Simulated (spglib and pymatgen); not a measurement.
Space group Pm-3m (No. 221); a = b = c = 3.9557 Å, α = β = γ = 90.00°

```csv
atom,site,symmetry,x,y,z
Ti,1a,m-3m,0.0000,0.0000,0.0000
Al,3c,4/mm.m,0.0000,0.5000,0.5000
```

The cell is strained by +2 % along [001]; perpendicular directions and fractional coordinates are kept.

**Question.** Which space group has the crystal after this change?

**Answer.** Tetragonal, point group 4/mmm (order 16, from 48), Pearson symbol tP4. Geometry alone; nothing is said of energy. Sites in one of the equivalent settings:

Space group P4/mmm (No. 123); a = 3.9557 Å, b = 3.9557 Å, c = 4.0348 Å, α = 90.00°, β = 90.00°, γ = 90.00°

```tsv
atom	site	symmetry	x	y	z
Ti	1a	4/mmm	0.0000	0.0000	0.0000
Al	1c	4/mmm	0.5000	0.5000	0.0000
Al	2e	mmm.	0.0000	0.5000	0.5000
```

Coordinates from mp-998981 of the Materials Project (computed, not measured). Analysis: spglib and pymatgen, 0.01 Å.
